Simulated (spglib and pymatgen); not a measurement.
Space group P2₁/c (No. 14); a = 10.5907 Å, b = 7.1344 Å, c = 10.7219 Å, α = γ = 90.00°, β = 102.36°

```json
[
 {"atom": "Sn", "site": "4e", "symmetry": "1", "x": "0.2480", "y": "0.4226", "z": "0.3667"},
 {"atom": "Br", "site": "4e", "symmetry": "1", "x": "0.1910", "y": "0.9143", "z": "0.0486"},
 {"atom": "Br", "site": "4e", "symmetry": "1", "x": "0.0615", "y": "0.4254", "z": "0.1854"},
 {"atom": "Br", "site": "4e", "symmetry": "1", "x": "0.3115", "y": "0.0981", "z": "0.4262"},
 {"atom": "Br", "site": "4e", "symmetry": "1", "x": "0.5696", "y": "0.0851", "z": "0.1944"}
]
```

Q: How many optical modes are there at Γ, of which symmetry, and which show in IR and Raman spectra?

A: Point group 2/m, 20 atoms in the primitive cell, 60 modes. Γ = 15Ag + 15Bg + 15Au + 15Bu. Acoustic: Au + 2Bu. IR active: 14Au + 13Bu. Raman active: 15Ag + 15Bg. Silent: none. (Labels as in phonopy's character tables, standard setting.)

Structure: Materials Project mp-23216, relaxed with DFT. Analysis: spglib and pymatgen, 0.01 Å.
